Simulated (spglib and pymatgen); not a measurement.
ZnH2SeO5 in C2/c

Space group C2/c (No. 15); a = 7.0686 Å, b = 8.2173 Å, c = 7.7599 Å, α = γ = 90.00°, β = 115.59°

```json
[
 {"atom": "Zn", "site": "4d", "symmetry": "-1", "x": "0.2500", "y": "0.2500", "z": "0.5000"},
 {"atom": "H", "site": "8f", "symmetry": "1", "x": "0.0837", "y": "0.0516", "z": "0.2041"},
 {"atom": "Se", "site": "4e", "symmetry": "2", "x": "0.0000", "y": "0.5873", "z": "0.2500"},
 {"atom": "O", "site": "8f", "symmetry": "1", "x": "0.0135", "y": "0.7030", "z": "0.0791"},
 {"atom": "O", "site": "8f", "symmetry": "1", "x": "0.2830", "y": "0.0298", "z": "0.6550"},
 {"atom": "O", "site": "4e", "symmetry": "2", "x": "0.0000", "y": "0.1233", "z": "0.2500"}
]
```

Question: Generate every atomic position in the conventional cell.

Answer: 36 atoms, in fractional coordinates:

```tsv
atom	x	y	z
Zn	0.2500	0.2500	0.5000
Zn	0.2500	0.7500	0.0000
Zn	0.7500	0.2500	0.0000
Zn	0.7500	0.7500	0.5000
H	0.0837	0.0516	0.2041
H	0.0837	0.9484	0.7041
H	0.4163	0.4484	0.7959
H	0.4163	0.5516	0.2959
H	0.5837	0.4484	0.7041
H	0.5837	0.5516	0.2041
H	0.9163	0.0516	0.2959
H	0.9163	0.9484	0.7959
Se	0.0000	0.4127	0.7500
Se	0.0000	0.5873	0.2500
Se	0.5000	0.0873	0.2500
Se	0.5000	0.9127	0.7500
O	0.0135	0.2970	0.5791
O	0.0135	0.7030	0.0791
O	0.4865	0.2030	0.4209
O	0.4865	0.7970	0.9209
O	0.5135	0.2030	0.0791
O	0.5135	0.7970	0.5791
O	0.9865	0.2970	0.9209
O	0.9865	0.7030	0.4209
O	0.2170	0.4702	0.3450
O	0.2170	0.5298	0.8450
O	0.2830	0.0298	0.6550
O	0.2830	0.9702	0.1550
O	0.7170	0.0298	0.8450
O	0.7170	0.9702	0.3450
O	0.7830	0.4702	0.1550
O	0.7830	0.5298	0.6550
O	0.0000	0.1233	0.2500
O	0.0000	0.8767	0.7500
O	0.5000	0.3767	0.7500
O	0.5000	0.6233	0.2500
```

Coordinates from mp-23969 of the Materials Project (computed, not measured). By spglib and pymatgen, symprec 0.01 Å.
